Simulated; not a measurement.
Job for the program: U-CCSD(T)/cc-pVTZ on CHF3 (SMILES FC(F)F), a point of a bond scan (R = 1.340 Å).

Input for the program:
```yaml
crystal:
  periodic: [false, false, false]
  atoms:
    - {symbol: F, position_ang: [1.11385345, -0.58534346, -0.10253967]}
    - {symbol: C, position_ang: [0.00642121, 0.02741019, 0.33826931]}
    - {symbol: F, position_ang: [-1.05857462, -0.68586080, -0.05315646]}
    - {symbol: F, position_ang: [-0.06256475, 1.24010295, -0.22812539]}
    - {symbol: H, position_ang: [0.02704591, 0.11545069, 1.42477780]}
basis:
  gaussian:
    orbitals: cc-pVTZ
correlation: {method: ccsd_t, electrons: outside_noble_gas}
scf: {omitted_lower_state_checks: [cluster_reference]}
magnetization: {spin_polarized: true, initial_magnetization: 0}
```

Q: Give the final energy of this run.

A: -337.8519 hartree (reference determinant -336.9052, T1 diagnostic 0.011).

Q: How many basis functions does it have, and what does it roughly cost on one machine?

A: 134 functions; about 60 core-seconds (a rough figure).
